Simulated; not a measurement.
Consider ScF3 (Pm-3m).

```xyz
4
Lattice="-4.0125 0.0000 0.0000 0.0000 0.0000 -4.0125 0.0000 -4.0125 0.0000" Properties=species:S:1:pos:R:3 pbc="T T T"
Sc    0.0000    0.0000    0.0000
F    -2.0062    0.0000    0.0000
F     0.0000    0.0000   -2.0062
F     0.0000   -2.0062    0.0000
```

The cell and positions come from the Crystallography Open Database and are kept as given unless a step says otherwise. The program's search for lower electronic states was switched off, so nothing shows that the state found is the lowest. PAW set soft_2, made with PBE.

A constrained-RPA run (non-magnetic LDA; Sc t2g, bands c1 to c3, 4×4×4 mesh, medium accuracy) builds 3 functions on bands 1.6 eV wide, with 0.0 electrons in the window. The bare on-site interaction is 15.9 eV and the bare J 0.59 eV.

Q: What U and J survive the screening?

On the Sc t2g shell, U = 7.07 eV (44 % of the bare value), U′ = 6.13 eV, J = 0.47 eV.

The parent state is non-magnetic and the interaction static (zero frequency); U depends on the window and the orbitals, so it belongs to this model alone.

The run (SCF and constrained RPA, LDA, ScF3, 4 atoms, k-mesh 6×6×6, cutoff 420 eV, screening k-mesh 4×4×4) took 16 s on 4 threads of Arm Neoverse V2, shared host.

[Paths, hosts, dates, memory and timing lines, banners, echoed tables and standing remarks are left out of the program output.]

[Logs are printed without paths, hosts, clocks, repeated set-up lines and the standing remarks that a program may print on its own settings, such as how far it seeks lower states.]

[Runs of the session that timed out or met a known fault of the program may be left out.]

[Hosts, paths, dates, database ids (printed as entryN), source tags and the programs' standing remarks are cut or masked in the printed files.]
